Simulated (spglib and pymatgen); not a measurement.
Space group Amm2 (No. 38); a = 5.630 Å, b = 17.903 Å, c = 13.132 Å, α = 90.00°, β = 90.00°, γ = 90.00°

```
atom  site  symmetry       x       y       z
----  ----  --------  ------  ------  ------
Rb      4d       m..  0.0000  0.3073  0.0877
Rb      4e       m..  0.5000  0.1901  0.3005
Rb      2a       mm2  0.0000  0.0000  0.3708
Tl      4e       m..  0.5000  0.3970  0.2566
Tl      4e       m..  0.5000  0.1584  0.0105
Tl      2a       mm2  0.0000  0.0000  0.7152
Tl      4d       m..  0.0000  0.3400  0.3704
Tl      2b       mm2  0.5000  0.5000  0.0626
Tl      4d       m..  0.0000  0.0987  0.1176
Tl      2b       mm2  0.5000  0.5000  0.6701
Cd      4c       .m.  0.2505  0.0000  0.9399
```

Q: List the spots of the zero-order Laue zone for the beam along [101].

A: one of each Friedel pair, out to 0.51 1/Å (kinematic intensities, thin crystal, no double diffraction; above 0.5 % of the strongest):

| hkl | g (1/Å) | d (Å) | I (%) |
|---|---|---|---|
| 020 | 0.112 | 8.952 | 20 |
| 1 3 -1 | 0.256 | 3.909 | 4.8 |
| 1 -3 -1 | 0.256 | 3.909 | 4.8 |
| 060 | 0.335 | 2.984 | 100 |
| 1 5 -1 | 0.340 | 2.944 | 90 |
| 1 -5 -1 | 0.340 | 2.944 | 90 |
| 2 0 -2 | 0.387 | 2.587 | 20 |
| 2 2 -2 | 0.402 | 2.485 | 29 |
| 2 -2 -2 | 0.402 | 2.485 | 29 |
| 1 7 -1 | 0.436 | 2.293 | 6.6 |
| 1 -7 -1 | 0.436 | 2.293 | 6.6 |
| 2 4 -2 | 0.446 | 2.240 | 8.9 |
| 2 -4 -2 | 0.446 | 2.240 | 8.9 |
| 080 | 0.447 | 2.238 | 15 |
| 2 6 -2 | 0.512 | 1.955 | 1.4 |
| 2 -6 -2 | 0.512 | 1.955 | 1.4 |

Structure: Materials Project mp-974790, relaxed with DFT. (spglib and pymatgen; tolerance 0.01 Å.)
